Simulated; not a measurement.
A user runs the unnamed code on the (110) slab of Y (cut from a parent of space group no. 194; 6 atoms in the cell) and asks whether the run is sound. The aim is a self-consistent single point with DFT, LDA (PW92), plane waves, default PAW files made with PBE.

Input:

Input for the unnamed code:
```yaml
crystal:
  lattice:
    - [5.87916000, 0.00000000, 0.00000000]
    - [0.00000000, 6.30911600, 0.00000000]
    - [0.00000000, 0.00000000, 17.64260000]
  atoms:
    - { symbol: Y, position: [0.74378700, 0.07688300, 0.40127300] }
    - { symbol: Y, position: [0.26392400, 0.41758100, 0.40208800] }
    - { symbol: Y, position: [0.75389100, 0.59169400, 0.49594000] }
    - { symbol: Y, position: [0.25926200, 0.91058600, 0.49963900] }
    - { symbol: Y, position: [0.75040400, 0.07853000, 0.60231400] }
    - { symbol: Y, position: [0.22873200, 0.42472600, 0.59874600] }
basis:
  ecutwfc: 50
kpoints:
  mp_grid:
    grid: [6, 5, 1]
hamiltonian:
  xc: lda
  pseudopotentials:
    kind: paw
scf:
  occupations:
    method: gaussian
    width: 0.272
output:
  forces: true
  eigenvalues: true
  stress: true
```

Log, with long lists cut:

```
WARN basis.ecutwfc = 50 eV is below the records' recommended cutoff, and the density's cutoff is lower with it unless basis.ecutrho_ratio is high enough to …
WARN dft: RAYON_NUM_THREADS=1 ignored (pool sized by the plan → 1); use --threads N
Pseudopotentials: kind: paw
Pseudopotential: Y, paw, valence charge 11
Crystal: 6 atoms, lattice volume = 654.405 Å³
Basis set: ecut = 50 eV, 517 PW (Γ)
Bands: 40, of which v1, the nominal top of the filled ones, is band 33 counted from 1 (32 counted from 0)
Symmetry: 1 space group operations
Space group: P1 (ITA 1), of the structure as read, at distance tolerance 8.7e-5 Å
k-points: 16 of 30 (time reversal used)
PAW frozen core: Y, regenerated for the run's functional, and the local potential with it
Initial density: superposition of atomic densities (neutral atoms: chi_scale 0, normalization atom), corrected by the library's trained network
Initial wavefunctions: pseudopotential atomic-orbital guess
Eigensolver: davidson
Functional: x = slater, c = lda
SCF iter   1: F=—  HF=-21945.828171 eV  |F-HF|=—  |Δ(HF+E_count)|=         —  Δρ=2.27e-1  dr2=4.29e2  ethr=1.77e-3  ⟨swp⟩=14.7  Hψ=4487  notcnv=0
all-band conjugate gradients solve this SCF's bands
preconditioner: auto → LDOS
SCF iter   2: F=—  HF=-21696.355576 eV  |F-HF|=—  |Δ(HF+E_count)|=    2.49e2  Δρ=1.88e-2  dr2=9.38e0  ethr=1.77e-3  ⟨swp⟩=6.3  Hψ=3201  notcnv=0
   [... lines left out ...]
SCF iter   6: F=—  HF=-21693.642894 eV  |F-HF|=—  |Δ(HF+E_count)|=   3.27e-4  Δρ=4.84e-5  dr2=4.67e-5  ethr=3.90e-6  ⟨swp⟩=2.2  Hψ=811  notcnv=0
SCF iter   7: F=—  HF=-21693.642896 eV  |F-HF|=—  |Δ(HF+E_count)|=   2.15e-6  Δρ=9.04e-6  dr2=1.23e-6  ethr=7.08e-8  ⟨swp⟩=4.1  Hψ=1261  notcnv=0
SCF iter   8: F=-21693.642896 eV  HF=-21693.642896 eV  |F-HF|=6.00e-8  |Δ(HF+E_count)|=   2.28e-7  Δρ=1.88e-6  dr2=9.74e-8  ethr=1.52e-10  ⟨swp⟩=18.9  Hψ=4196  notcnv=0
SCF 1 converged in 8 iterations: F = -21693.642896 eV  dr2 = 9.74e-8
the forces of this run sum to 7.415e-1 eV/Å along one axis, over √6 times 1.000e-2 eV/Å (the walk's relax.f_tol, or that key's default on a run that moves no …
Free energy (F): -21693.642896 eV
Internal energy: -21693.351470 eV  (E = F + TS)
E sigma→0 (E₀):  -21693.497183 eV
Entropy (-TS):   -0.291426 eV (-48.571 meV/atom)
Fermi energy:    0.659610 eV
--- Forces (eV/Å), atoms counted from 1 ---
  atom   1  Y     -0.45107336    -0.53077401     0.56191668
  atom   2  Y      0.48820845     0.84645383     1.67259934
  atom   3  Y      0.17139087     0.15546417     0.27417188
   [... lines left out ...]
  atom   6  Y     -0.63329626     1.03165980    -1.50190138
--- Stress (GPa, compression-positive) ---
       -4.209092      -0.029718      -0.206710
       -0.029718      -3.485341       0.137720
       -0.206710       0.137720      -3.021843
  P = ⅓ Tr σ = -3.5721 GPa (-35.721 kbar)
  The stress holds the Pulay correction. Without it, at fixed plane waves, as pw.x and ABINIT print it: P = -220.6472 GPa
```

Question: Is this run sound? If not, what is wrong?

Answer: The run is not sound. The fault is this: a cutoff meant in Ry typed as a bare number, read as eV. A bare number is read in the key's own unit, and eV, Ry (13.6 eV) and Ha (27.2 eV) lie far apart, so the setting ends up far from the one that was meant. To fix it, convert the value to the unit that the key expects. The run converged in 8 iterations without an error; against the sound input the free energy goes up by 129 eV/atom and the largest force goes from 0.849 to 1.937 eV/Å.

An input that runs soundly differs in these lines (not the only fix; some lines may just follow from the change or write a value another way):
```diff
-basis:
-  ecutwfc: 50
```

With that input, the run converged in 8 iterations: free energy E − TS (on the zero of these files) -22467.6409 eV; Fermi level (on the code's own zero) 0.69 eV; pressure averaged over the cell with its vacuum -1.93 GPa; largest force (vector length) 0.849 eV/Å (DFT, LDA (PW92), plane waves, default PAW files made with PBE).

On the sound input: the starting cell comes from a database of computed structures (which also holds hypothetical and non-ambient phases and stackings), without a prior relaxation at this level. The slab is cut from that crystal, and its faces are unrelaxed. Its atoms were displaced at random.
